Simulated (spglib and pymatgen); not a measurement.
Sc6Ga16Os7 structure problem

Space group Fm-3m (No. 225); a = 12.466 Å, b = 12.466 Å, c = 12.466 Å, α = 90.00°, β = 90.00°, γ = 90.00°

```csv
atom,site,symmetry,x,y,z
Sc,24e,4m.m,0.0000,0.0000,0.2834
Ga,32f,.3m,0.1219,0.1219,0.1219
Ga,32f,.3m,0.3426,0.3426,0.3426
Os,4a,m-3m,0.0000,0.0000,0.0000
Os,24d,m.mm,0.0000,0.2500,0.2500
```

Primitive lattice vectors (Å):
```
0.0000  6.2329  6.2329
6.2329  0.0000  6.2329
6.2329  6.2329  0.0000
```

Task: Compute the reciprocal basis b1, b2, b3 (a_i·b_j = 2π δ_ij).

Result: rows in 1/Å:
```
-0.5040   0.5040   0.5040
 0.5040  -0.5040   0.5040
 0.5040   0.5040  -0.5040
```

Zone volume 0.5122 Å⁻³.

Task: How many irreducible k-points remain of a Γ-centred 5×5×5 mesh, with time reversal?

Result: 10 of 125.

Structure: Materials Project mp-1193385, relaxed with DFT. Worked out with spglib and pymatgen to 0.01 Å.
